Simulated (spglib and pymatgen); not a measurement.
**MnSbSe2Br: one structure**

```
MnSbSe2Br
1.0
   10.10299     0.00000     0.00000
    0.00000     3.98378     0.00000
    0.00000     0.00000    13.01489
Mn Sb Se Br
4 4 8 4
Direct
  0.49265   0.75000   0.76284
  0.50735   0.25000   0.23716
  0.00735   0.25000   0.26284
  0.99265   0.75000   0.73716
  0.81468   0.25000   0.96206
  0.18532   0.75000   0.03794
  0.68532   0.75000   0.46206
  0.31468   0.25000   0.53794
  0.55402   0.25000   0.61932
  0.44598   0.75000   0.38068
  0.94598   0.75000   0.11932
  0.05402   0.25000   0.88068
  0.25167   0.75000   0.67652
  0.74833   0.25000   0.32348
  0.24833   0.25000   0.17652
  0.75167   0.75000   0.82348
  0.43095   0.25000   0.88729
  0.56905   0.75000   0.11271
  0.06905   0.75000   0.38729
  0.93095   0.25000   0.61271
```

Q: Find the space group, the conventional cell and the occupied Wyckoff positions.

A: Orthorhombic, point group mmm, Pearson symbol oP20; the primitive cell holds 20 atoms. Sites, in one of the equivalent choices of origin:

Space group Pnma (No. 62); a = 10.103 Å, b = 3.984 Å, c = 13.015 Å, α = 90.00°, β = 90.00°, γ = 90.00°

```tsv
atom	site	symmetry	x	y	z
Mn	4c	.m.	0.0073	0.2500	0.2628
Sb	4c	.m.	0.1853	0.7500	0.0379
Se	4c	.m.	0.0540	0.2500	0.8807
Se	4c	.m.	0.2483	0.2500	0.1765
Br	4c	.m.	0.0691	0.7500	0.3873
```

Coordinates from mp-567478 of the Materials Project (computed, not measured). (spglib and pymatgen; tolerance 0.01 Å.)
